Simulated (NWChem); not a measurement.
A series in which one site is exchanged, each optimised at PBE0/def2-SVP with NWChem, gas phase unless a solvent is named. All stand in one matching conformer (torsions within 35°), which need not be the lowest. Pople sets run with spherical d functions. Shieldings are non-relativistic GIAO values without spin-orbit effects.

A: C[O][Al]([F])[F] (CH$_{3}$AlF$_{2}$O; site = Al)
B: [O](C)[Ga]([F])[F] (CH3F2GaO; site = Ga)
C: COB(F)F (CH₃BF₂O; site = B)

Values for A:

| Quantity | Result |
|---|---|
| highest harmonic frequency (cm⁻¹), PBE0/def2-SVP | 3113 |
| static polarisability, CAM-B3LYP/def2-SVPD (bohr³) | 37.2 |
| 13C shift against tetramethylsilane, PBE/pcSseg-1 (ppm) | 56.2 |
| 13C shift against tetramethylsilane, B3LYP/6-31G* (ppm) | 51.4 |

Question: How do these values change for the other members?

Answer: 
```csv
change from A,B,C
"highest harmonic frequency (cm⁻¹), PBE0/def2-SVP",+11,+52
"static polarisability, CAM-B3LYP/def2-SVPD (bohr³)",+3.4,-5.9
"13C shift against tetramethylsilane, PBE/pcSseg-1 (ppm)",+4.0,-1.8
"13C shift against tetramethylsilane, B3LYP/6-31G* (ppm)",+3.1,-2.2
```
